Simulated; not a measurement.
# Cu(111) / 1 layer Pd(111) / Cu(111): resistance against film thickness, part 2 of 3

Aim: what a thin film of another metal adds to the resistance, first Cu(111) / 1 layer Pd(111) / Cu(111).

unnamed code; plane-wave DFT, PBE, PAW files; ballistic transport by layer matching (Landauer), zero bias; PAW set soft_1 (the session's first sound run).

So far. Step 2 (With 1 layer): The lead's potential steps by 7.9 meV from period to period, small in itself. The program estimates the junction's conductance to 3.7 % from the k-mesh, 0.3 % from the leads' distance from neutral and 1.6 % from their steps. Step 3 (With 2 layers, k-mesh 17×17×1, film layers 2): The conductance of the junction is 6.1e14 S/m², 17 % under the 7.4e14 S/m² of the last finished run.

### 4. With 3 layers, k-mesh 17×17×1, film layers 3

The stack now holds 3 film layers; the k-mesh follows the cell, and the energies span -0.27 to 0.27 eV.

System of this step: Cu(111) / 3 layers Pd(111) / Cu(111). The cell holds 12 atoms: 9 Cu and 3 Pd. Cell: a = 2.556 Å, b = 2.556 Å, c = 26.585 Å, α = 90.0°, β = 90.0°, γ = 120.0°. It derives from Cu and Pd. Regions: lead, 9 atoms (9 Cu); films, 3 atoms (3 Pd). The structure is stacked along c, and the current runs across the ab planes.

input.yaml reads:

```yaml
crystal:
  lattice:
    - [2.5561627297, 0.0, 0.0]
    - [-1.2780813649, 2.2137018601, 0.0]
    - [0.0, 0.0, 26.5846168398]
  atoms:
    - { symbol: Cu, position: [0.0, 0.0, 0.0392538689] }
    - { symbol: Cu, position: [0.3333333333, 0.6666666667, 0.1177616067] }
    - { symbol: Cu, position: [0.6666666667, 0.3333333333, 0.1962693446] }
    - { symbol: Cu, position: [0.0, 0.0, 0.2747770824] }
    - { symbol: Pd, position: [0.3333333333, 0.6666666667, 0.3629360112] }
    - { symbol: Pd, position: [0.6666666667, 0.3333333333, 0.4607461311] }
    - { symbol: Pd, position: [0.0, 0.0, 0.5585562509] }
    - { symbol: Cu, position: [0.3333333333, 0.6666666667, 0.6467151798] }
    - { symbol: Cu, position: [0.6666666667, 0.3333333333, 0.7252229176] }
    - { symbol: Cu, position: [0.0, 0.0, 0.8037306554] }
    - { symbol: Cu, position: [0.3333333333, 0.6666666667, 0.8822383933] }
    - { symbol: Cu, position: [0.6666666667, 0.3333333333, 0.9607461311] }
kpoints:
  mp_grid: { grid: [17, 17, 1] }
hamiltonian:
  xc: pbe
  pseudopotentials: { kind: paw, paw: { folder: soft_1 } }
scf:
  occupations: { method: fermi_dirac, width: 0.1 }
output:
  transmission:
    leads: [[0, 1]]
    kmesh: [32, 32]
    e_range: [-0.27, 0.27]
    de: 0.036
  write_potential: true
  write_density: true
  volumetric_format: npy
```

The run is started by

```
$ dft run input.yaml --threads 4 --pin off --max-ram 15360MiB --backend cpu --events-out ev --progress --plain --runs-dir out
```

Numbers of over 12 decimals in the logs are rounded to 6 here.

Output:

```text
[...]
Crystal: 12 atoms, lattice volume = 150.431 Å³
Basis set: ecut = 420 eV, 2999 PW (Γ)
Bands: 135, of which v1, the nominal top of the filled ones, is band 113 counted from 1 (112 counted from 0)
Symmetry: 12 space group operations
[...]
k-points: 33 of 289
[...]
--- Transmission ---
  basis      : 55 plane waves across, 40 finite elements along
  points     : 102, standing for a mesh of 32 x 32
[...]
filled         : 17.3 meV over the level at which it is neutral
    channels       : 7.880859e-1 a spin
[...]
slowest decay  : 0.0531 /Å at (0.0938, 0.0000)
  junction   : crystal 0 to crystal 0, -0.70 to 23.80 Å
    transmission   : 4.654666e-1 a spin
[...]
resistance     : 5.9567e-4 Ω µm² beyond half of each lead's own
[key lines of the parts left out:]
SCF converged after 16 iterations
Free energy (F): -80544.828035 eV
Fermi energy:    17.367635 eV
```

Elapsed: 52 s, on 4 threads of Arm Neoverse V1, shared host; peak memory 0.97 GiB.

This step gave:

* free energy: -80544.8280 eV
* energy at zero smearing: -80544.7320 eV
* Fermi energy: 17.37 eV
* step of the lead's potential: 8.4 meV
* lead conductance per cell: 0.7893 G₀
* conductance of the junction: 6.58e14 S/m²
* junction conductance per cell: 0.4802 G₀
* estimated errors of the junction's conductance: 0.4, 0, 4.7, 5.7, 2.2 % (energy step, band edges, k-mesh, leads' steps, distance from neutral)
* area resistance that the stack adds (contact term taken off, spin by spin): 0.5957 fΩ m²

Per spin. Table of transmission, zone mean by energy, zero at the Fermi level:

```tsv
energy (eV)	transmission, zone mean
-0.270	0.506
-0.234	0.502
-0.198	0.507
-0.162	0.532
-0.126	0.558
-0.090	0.541
-0.054	0.516
-0.018	0.490
0.018	0.465
0.054	0.452
0.090	0.445
0.126	0.430
0.162	0.409
0.198	0.399
0.234	0.391
0.270	0.393
```

The conductance of the junction is 6.6e14 S/m², 7.8 % over the 6.1e14 S/m² of the last finished run, no more than the error estimates, leads' steps apart, of 4.3 and 4.7 % together.

### 5. With 4 layers, k-mesh 17×17×1, film layers 4

The stack now holds 4 film layers; the k-mesh follows the cell, and the energies span -0.27 to 0.27 eV.

System of this step: Cu(111) / 4 layers Pd(111) / Cu(111). The cell holds 12 atoms: 8 Cu and 4 Pd. Cell: a = 2.556 Å, b = 2.556 Å, c = 27.098 Å, α = 90.0°, β = 90.0°, γ = 120.0°. It derives from Cu and Pd. Regions: lead, 8 atoms (8 Cu); films, 4 atoms (4 Pd). The structure is stacked along c, and the current runs across the ab planes.

input.yaml, the sections that differ from step 4:

```yaml
crystal:
  lattice:
    - [2.5561627297, 0.0, 0.0]
    - [-1.2780813649, 2.2137018601, 0.0]
    - [0.0, 0.0, 27.09776327]
  atoms:
    - { symbol: Cu, position: [0.0, 0.0, 0.0385105241] }
    - { symbol: Cu, position: [0.3333333333, 0.6666666667, 0.1155315722] }
    - { symbol: Cu, position: [0.6666666667, 0.3333333333, 0.1925526203] }
    - { symbol: Cu, position: [0.0, 0.0, 0.2695736685] }
    - { symbol: Pd, position: [0.3333333333, 0.6666666667, 0.3560631444] }
    - { symbol: Pd, position: [0.6666666667, 0.3333333333, 0.4520210481] }
    - { symbol: Pd, position: [0.0, 0.0, 0.5479789519] }
    - { symbol: Pd, position: [0.3333333333, 0.6666666667, 0.6439368556] }
    - { symbol: Cu, position: [0.6666666667, 0.3333333333, 0.7304263315] }
    - { symbol: Cu, position: [0.0, 0.0, 0.8074473797] }
    - { symbol: Cu, position: [0.3333333333, 0.6666666667, 0.8844684278] }
    - { symbol: Cu, position: [0.6666666667, 0.3333333333, 0.9614894759] }
# kpoints, hamiltonian, scf, output: as in step 4
```

Output:

```text
[...]
Crystal: 12 atoms, lattice volume = 153.335 Å³
Basis set: ecut = 420 eV, 3073 PW (Γ)
Bands: 135, of which v1, the nominal top of the filled ones, is band 112 counted from 1 (111 counted from 0)
Symmetry: 12 space group operations
[...]
k-points: 33 of 289
[...]
--- Transmission ---
  basis      : 55 plane waves across, 41 finite elements along
  points     : 102, standing for a mesh of 32 x 32
[...]
filled         : 25.0 meV over the level at which it is neutral
    channels       : 7.880859e-1 a spin
[...]
slowest decay  : 0.0553 /Å at (0.0938, 0.0000)
  junction   : crystal 0 to crystal 0, 0.70 to 25.71 Å
    transmission   : 4.614383e-1 a spin
[...]
resistance     : 7.3226e-4 Ω µm² beyond half of each lead's own
[key lines of the parts left out:]
SCF converged after 15 iterations
Free energy (F): -80892.270317 eV
Fermi energy:    17.675960 eV
```

Run time: 60 s. Hardware: 4 threads; peak memory 0.99 GiB.

Numbers from this step:

```
free energy                                                                : -80892.2703 eV
energy at zero smearing                                                    : -80892.1592 eV
Fermi energy                                                               : 17.68 eV
step of the lead's potential                                               : 4.5 meV
estimated errors of the lead's conductance                                 : 0, 2.9, 0.2 % (band edges, k-mesh, distance from neutral)
lead conductance per cell                                                  : 0.7899 G₀
conductance of the junction                                                : 6.04e14 S/m²
junction conductance per cell                                              : 0.4408 G₀
estimated errors of the junction's conductance                             : 0.4, 0, 5.4, 3.8, 1.1 % (energy step, band edges, k-mesh, leads' steps, distance from neutral)
area resistance that the stack adds (contact term taken off, spin by spin) : 0.7323 fΩ m²
```

Per spin. Table of transmission, zone mean by energy, zero at the Fermi level:

```tsv
energy (eV)	transmission, zone mean
-0.270	0.465
-0.234	0.470
-0.198	0.448
-0.162	0.415
-0.126	0.420
-0.090	0.415
-0.054	0.440
-0.018	0.426
0.018	0.461
0.054	0.450
0.090	0.422
0.126	0.388
0.162	0.384
0.198	0.380
0.234	0.346
0.270	0.363
```

The conductance of the junction is 6.0e14 S/m², 8.2 % under the 6.6e14 S/m² of the last finished run, no more than the error estimates, leads' steps apart, of 4.7 and 5.4 % together.

### 6. With 5 layers, k-mesh 17×17×1, film layers 5

The stack now holds 5 film layers; the k-mesh follows the cell, and the energies span -0.27 to 0.27 eV.

System of this step: Cu(111) / 5 layers Pd(111) / Cu(111). The cell holds 15 atoms: 10 Cu and 5 Pd. Its edges and angles: a = 2.556 Å, b = 2.556 Å, c = 33.872 Å, α = 90.0°, β = 90.0°, γ = 120.0°. It derives from Cu and Pd. Regions: lead, 10 atoms (10 Cu); films, 5 atoms (5 Pd). The structure is stacked along c, and the current runs across the ab planes.

input.yaml, the sections that differ from step 5:

```yaml
crystal:
  lattice:
    - [2.5561627297, 0.0, 0.0]
    - [-1.2780813649, 2.2137018601, 0.0]
    - [0.0, 0.0, 33.8722040874]
  atoms:
    - { symbol: Cu, position: [0.0, 0.0, 0.0308084193] }
    - { symbol: Cu, position: [0.3333333333, 0.6666666667, 0.0924252578] }
    - { symbol: Cu, position: [0.6666666667, 0.3333333333, 0.1540420963] }
    - { symbol: Cu, position: [0.0, 0.0, 0.2156589348] }
    - { symbol: Pd, position: [0.3333333333, 0.6666666667, 0.2848505155] }
    - { symbol: Pd, position: [0.6666666667, 0.3333333333, 0.3616168385] }
    - { symbol: Pd, position: [0.0, 0.0, 0.4383831615] }
    - { symbol: Pd, position: [0.3333333333, 0.6666666667, 0.5151494845] }
    - { symbol: Pd, position: [0.6666666667, 0.3333333333, 0.5919158075] }
    - { symbol: Cu, position: [0.0, 0.0, 0.6611073882] }
    - { symbol: Cu, position: [0.3333333333, 0.6666666667, 0.7227242267] }
    - { symbol: Cu, position: [0.6666666667, 0.3333333333, 0.7843410652] }
    - { symbol: Cu, position: [0.0, 0.0, 0.8459579037] }
    - { symbol: Cu, position: [0.3333333333, 0.6666666667, 0.9075747422] }
    - { symbol: Cu, position: [0.6666666667, 0.3333333333, 0.9691915807] }
# kpoints, hamiltonian, scf, output: as in step 5
```

Output:

```text
[...]
Crystal: 15 atoms, lattice volume = 191.669 Å³
Basis set: ecut = 420 eV, 3827 PW (Γ)
Bands: 168, of which v1, the nominal top of the filled ones, is band 140 counted from 1 (139 counted from 0)
Symmetry: 12 space group operations
[...]
k-points: 33 of 289
[...]
--- Transmission ---
  basis      : 55 plane waves across, 50 finite elements along
  points     : 102, standing for a mesh of 32 x 32
[...]
filled         : 16.6 meV over the level at which it is neutral
    channels       : 7.880859e-1 a spin
[...]
slowest decay  : 0.0521 /Å at (0.0938, 0.0000)
  junction   : crystal 0 to crystal 0, -1.39 to 30.40 Å
    transmission   : 4.129269e-1 a spin
[...]
resistance     : 7.8692e-4 Ω µm² beyond half of each lead's own
[key lines of the parts left out:]
SCF converged after 15 iterations
Free energy (F): -101115.272906 eV
Fermi energy:    17.673537 eV
```

Wall time 71 s (4 threads); peak memory 1.4 GiB.

This step gave:

| Property | Result |
| --- | --- |
| free energy | -101115.2729 eV |
| energy at zero smearing | -101115.1302 eV |
| Fermi energy | 17.67 eV |
| step of the lead's potential | 3.2 meV |
| estimated errors of the lead's conductance | 0, 2.9, 0.1 % (band edges, k-mesh, distance from neutral) |
| lead conductance per cell | 0.7894 G₀ |
| conductance of the junction | 5.84e14 S/m² |
| junction conductance per cell | 0.4266 G₀ |
| estimated errors of the junction's conductance | 0.1, 0, 5.4, 2.2, 0.4 % (energy step, band edges, k-mesh, leads' steps, distance from neutral) |
| area resistance that the stack adds (contact term taken off, spin by spin) | 0.7869 fΩ m² |

Per spin. The transmission, zone mean by energy, zero at the Fermi level:

```tsv
energy (eV)	transmission, zone mean
-0.270	0.485
-0.234	0.511
-0.198	0.532
-0.162	0.487
-0.126	0.469
-0.090	0.434
-0.054	0.423
-0.018	0.437
0.018	0.413
0.054	0.432
0.090	0.454
0.126	0.425
0.162	0.389
0.198	0.370
0.234	0.383
0.270	0.357
```

The conductance of the junction is 5.8e14 S/m², 3.2 % under the 6.0e14 S/m² of the last finished run, within the error estimates, leads' steps apart, of 5.4 and 5.4 %.

### 7. With 6 layers, k-mesh 17×17×1, film layers 6

The stack now holds 6 film layers; the k-mesh follows the cell, and the energies span -0.27 to 0.27 eV.

System of this step: Cu(111) / 6 layers Pd(111) / Cu(111). The cell holds 15 atoms: 9 Cu and 6 Pd. Its edges and angles: a = 2.556 Å, b = 2.556 Å, c = 34.385 Å, α = 90.0°, β = 90.0°, γ = 120.0°. It derives from Cu and Pd. Regions: lead, 9 atoms (9 Cu); films, 6 atoms (6 Pd). The structure is stacked along c, and the current runs across the ab planes.

input.yaml, the sections that differ from step 6:

```yaml
crystal:
  lattice:
    - [2.5561627297, 0.0, 0.0]
    - [-1.2780813649, 2.2137018601, 0.0]
    - [0.0, 0.0, 34.3853505176]
  atoms:
    - { symbol: Cu, position: [0.0, 0.0, 0.0303486528] }
    - { symbol: Cu, position: [0.3333333333, 0.6666666667, 0.0910459584] }
    - { symbol: Cu, position: [0.6666666667, 0.3333333333, 0.151743264] }
    - { symbol: Cu, position: [0.0, 0.0, 0.2124405697] }
    - { symbol: Pd, position: [0.3333333333, 0.6666666667, 0.2805995766] }
    - { symbol: Pd, position: [0.6666666667, 0.3333333333, 0.3562202848] }
    - { symbol: Pd, position: [0.0, 0.0, 0.4318409931] }
    - { symbol: Pd, position: [0.3333333333, 0.6666666667, 0.5074617013] }
    - { symbol: Pd, position: [0.6666666667, 0.3333333333, 0.5830824096] }
    - { symbol: Pd, position: [0.0, 0.0, 0.6587031178] }
    - { symbol: Cu, position: [0.3333333333, 0.6666666667, 0.7268621247] }
    - { symbol: Cu, position: [0.6666666667, 0.3333333333, 0.7875594303] }
    - { symbol: Cu, position: [0.0, 0.0, 0.848256736] }
    - { symbol: Cu, position: [0.3333333333, 0.6666666667, 0.9089540416] }
    - { symbol: Cu, position: [0.6666666667, 0.3333333333, 0.9696513472] }
# kpoints, hamiltonian, scf, output: as in step 6
```

Output:

```text
[...]
Crystal: 15 atoms, lattice volume = 194.572 Å³
Basis set: ecut = 420 eV, 3889 PW (Γ)
Bands: 168, of which v1, the nominal top of the filled ones, is band 140 counted from 1 (139 counted from 0)
Symmetry: 12 space group operations
[...]
k-points: 33 of 289
[...]
--- Transmission ---
  basis      : 55 plane waves across, 51 finite elements along
  points     : 102, standing for a mesh of 32 x 32
[...]
filled         : 15.0 meV over the level at which it is neutral
    channels       : 7.880859e-1 a spin
[...]
slowest decay  : 0.0521 /Å at (0.0938, 0.0000)
  junction   : crystal 0 to crystal 0, -0.70 to 31.60 Å
    transmission   : 4.206025e-1 a spin
[...]
resistance     : 7.7839e-4 Ω µm² beyond half of each lead's own
[key lines of the parts left out:]
SCF converged after 16 iterations
Free energy (F): -101462.714998 eV
Fermi energy:    17.908870 eV
```

Wall time 69 s (4 threads); peak memory 1.4 GiB.

Numbers from this step:

```
free energy                                                                : -101462.7150 eV
energy at zero smearing                                                    : -101462.5569 eV
Fermi energy                                                               : 17.91 eV
step of the lead's potential                                               : 8 meV
lead conductance per cell                                                  : 0.7892 G₀
conductance of the junction                                                : 5.87e14 S/m²
junction conductance per cell                                              : 0.4286 G₀
estimated errors of the junction's conductance                             : 0.7, 0, 6.7, 7.6, 1.2 % (energy step, band edges, k-mesh, leads' steps, distance from neutral)
area resistance that the stack adds (contact term taken off, spin by spin) : 0.7784 fΩ m²
```

Per spin. Transmission, zone mean against energy, zero at the Fermi level:

```tsv
energy (eV)	transmission, zone mean
-0.270	0.458
-0.234	0.438
-0.198	0.417
-0.162	0.442
-0.126	0.443
-0.090	0.453
-0.054	0.456
-0.018	0.433
0.018	0.421
0.054	0.416
0.090	0.415
0.126	0.430
0.162	0.404
0.198	0.366
0.234	0.367
0.270	0.362
```

The conductance of the junction is 5.9e14 S/m², 0.49 % over the 5.8e14 S/m² of the last finished run, within the error estimates, leads' steps apart, of 5.4 and 6.7 %.

### 8. With 7 layers, k-mesh 17×17×1, film layers 7

The stack now holds 7 film layers; the k-mesh follows the cell, and the energies span -0.27 to 0.27 eV.

System of this step: Cu(111) / 7 layers Pd(111) / Cu(111). The cell holds 15 atoms: 8 Cu and 7 Pd. Cell: a = 2.556 Å, b = 2.556 Å, c = 34.898 Å, α = 90.0°, β = 90.0°, γ = 120.0°. It derives from Cu and Pd. Regions: lead, 8 atoms (8 Cu); films, 7 atoms (7 Pd). The structure is stacked along c, and the current runs across the ab planes.

input.yaml, the sections that differ from step 7:

```yaml
crystal:
  lattice:
    - [2.5561627297, 0.0, 0.0]
    - [-1.2780813649, 2.2137018601, 0.0]
    - [0.0, 0.0, 34.8984969478]
  atoms:
    - { symbol: Cu, position: [0.0, 0.0, 0.0299024071] }
    - { symbol: Cu, position: [0.3333333333, 0.6666666667, 0.0897072214] }
    - { symbol: Cu, position: [0.6666666667, 0.3333333333, 0.1495120357] }
    - { symbol: Cu, position: [0.0, 0.0, 0.20931685] }
    - { symbol: Pd, position: [0.3333333333, 0.6666666667, 0.276473649] }
    - { symbol: Pd, position: [0.6666666667, 0.3333333333, 0.3509824327] }
    - { symbol: Pd, position: [0.0, 0.0, 0.4254912163] }
    - { symbol: Pd, position: [0.3333333333, 0.6666666667, 0.5] }
    - { symbol: Pd, position: [0.6666666667, 0.3333333333, 0.5745087837] }
    - { symbol: Pd, position: [0.0, 0.0, 0.6490175673] }
    - { symbol: Pd, position: [0.3333333333, 0.6666666667, 0.723526351] }
    - { symbol: Cu, position: [0.6666666667, 0.3333333333, 0.79068315] }
    - { symbol: Cu, position: [0.0, 0.0, 0.8504879643] }
    - { symbol: Cu, position: [0.3333333333, 0.6666666667, 0.9102927786] }
    - { symbol: Cu, position: [0.6666666667, 0.3333333333, 0.9700975929] }
# kpoints, hamiltonian, scf, output: as in step 7
```

Output:

```text
[...]
Crystal: 15 atoms, lattice volume = 197.476 Å³
Basis set: ecut = 420 eV, 3963 PW (Γ)
Bands: 167, of which v1, the nominal top of the filled ones, is band 139 counted from 1 (138 counted from 0)
Symmetry: 12 space group operations
[...]
k-points: 33 of 289
[...]
--- Transmission ---
  basis      : 55 plane waves across, 54 finite elements along
  points     : 102, standing for a mesh of 32 x 32
[...]
filled         : 22.0 meV over the level at which it is neutral
    channels       : 7.880859e-1 a spin
[...]
slowest decay  : 0.0541 /Å at (0.0938, 0.0000)
  junction   : crystal 0 to crystal 0, 0.70 to 33.51 Å
    transmission   : 4.487165e-1 a spin
[...]
resistance     : 7.5959e-4 Ω µm² beyond half of each lead's own
[key lines of the parts left out:]
SCF converged after 16 iterations
Free energy (F): -101810.157112 eV
Fermi energy:    18.139342 eV
```

It took 68 s on 4 threads; peak memory 1.4 GiB.

This step gave:

```yaml
free_energy: -101810.1571 eV
energy_at_zero_smearing: -101809.9845 eV
fermi_energy: 18.14 eV
step_of_the_lead_s_potential: 4.1 meV
lead_conductance_per_cell: 0.7897 G₀
conductance_of_the_junction: 5.94e14 S/m²
junction_conductance_per_cell: 0.4336 G₀
estimated_errors_of_the_junction_s_conductance: 0, 0, 6.4, 3.5, 0.1 % (energy step, band edges, k-mesh, leads' steps, distance from neutral)
area_resistance_that_the_stack_adds_contact_term_taken_off_spin_by_spin: 0.7596 fΩ m²
```

Per spin. Table of transmission, zone mean by energy, zero at the Fermi level:

```tsv
energy (eV)	transmission, zone mean
-0.270	0.494
-0.234	0.508
-0.198	0.500
-0.162	0.455
-0.126	0.420
-0.090	0.432
-0.054	0.410
-0.018	0.438
0.018	0.449
0.054	0.402
0.090	0.391
0.126	0.392
0.162	0.406
0.198	0.374
0.234	0.347
0.270	0.374
```

The conductance of the junction is 5.9e14 S/m², 1.2 % over the 5.9e14 S/m² of the last finished run, within the error estimates, leads' steps apart, of 6.7 and 6.4 %.

(Part 2 of 3 ends here.)

[Logs are printed without paths, hosts, clocks, repeated set-up lines and the standing remarks that a program may print on its own settings, such as how far it seeks lower states.]

[Hosts, paths, dates, database ids (printed as entryN), source tags and the programs' standing remarks are cut or masked in the printed files.]
